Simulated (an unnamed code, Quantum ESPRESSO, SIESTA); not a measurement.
## RbCaI3 (P1, 5 atoms in the cell) computed with different codes at matched settings

Self-consistent single point.

```xyz
5
Lattice="4.3933 -4.3891 0.0000 4.3933 4.3891 0.0000 -0.0063 0.0000 6.2077" Properties=species:S:1:pos:R:3 pbc="T T T"
Rb     0.0152    -0.0458     0.0193
Ca     4.4487     0.0197     2.9710
I      2.2058    -2.1783     2.9799
I      2.2397     2.2049     3.0166
I      4.3004    -0.0006     6.1469
```

Shared settings, as the unnamed code writes them: kpoints.mp_grid.grid = 5 5 5; scf.occupations.method = fixed. Potentials and cutoffs stand in the table.

| code | model | pressure (GPa) | largest force (eV/Å) | gap on the mesh (eV) | cutoff |
|---|---|---|---|---|---|
| SIESTA | GGA PBEsol, numerical atomic orbitals TZP, PseudoDojo PBEsol standard norm-conserving potentials (rewritten from UPF to PSML) | -0.60 | 0.408 | 3.192 | grid 300 Ry |
| Quantum ESPRESSO | PBEsol, GBRV 1.5 ultrasoft (PBESOL) pseudopotentials | -0.99 | 0.221 | 3.398 | 40 Ry |
| unnamed code | PBEsol, PAW files made with PBE | -1.00 | 0.220 | 3.399 | 30.9 Ry |

Size of the force on each atom (eV/Å): Sizes of forces hide their directions.

| code | Rb1 | Ca2 | I3 | I4 | I5 |
|---|---|---|---|---|---|
| SIESTA | 0.020 | 0.408 | 0.144 | 0.045 | 0.400 |
| Quantum ESPRESSO | 0.032 | 0.202 | 0.054 | 0.051 | 0.221 |
| unnamed code | 0.032 | 0.202 | 0.054 | 0.051 | 0.220 |

Gaps are read on the mesh. Another mesh or the band path gives a smaller gap, so these values are not converged in the mesh.

On the unnamed code's run: spin-orbit coupling is off.

The spread over the programs that give each value: pressure within 0.40 GPa; largest force within 0.188 eV/Å; gap on the mesh within 0.207 eV.

SIESTA uses small atom-centred bases, whose incompleteness enters pressures, forces and empty levels differently from a plane-wave cutoff. The unnamed code's pressure is given at a fixed set of plane waves, as the other plane-wave codes print theirs. In the gap, SIESTA (by 0.207) lies more than 0.12 eV from the median of the plane-wave programs. In the force vectors, SIESTA (by 0.207) lies more than 0.08 eV/Å from the median of the plane-wave programs.

On the base mesh (2 2 2) the same programs gave: the unnamed code pressure -0.86 GPa, gap on the mesh 3.324 eV; Quantum ESPRESSO pressure -0.85 GPa, gap on the mesh 3.323 eV; SIESTA pressure -0.50 GPa, gap on the mesh 3.124 eV.

The values differ from the base mesh's, so the mesh still matters here: the table compares the programs at equal settings.

The starting cell comes from a database of computed structures (which also holds hypothetical and non-ambient phases and stackings), without a prior relaxation at this level. Its atoms were displaced at random from the sites of space group no. 8.

Left out of this page: CP2K (on another mesh).

Keys are those of the unnamed code.
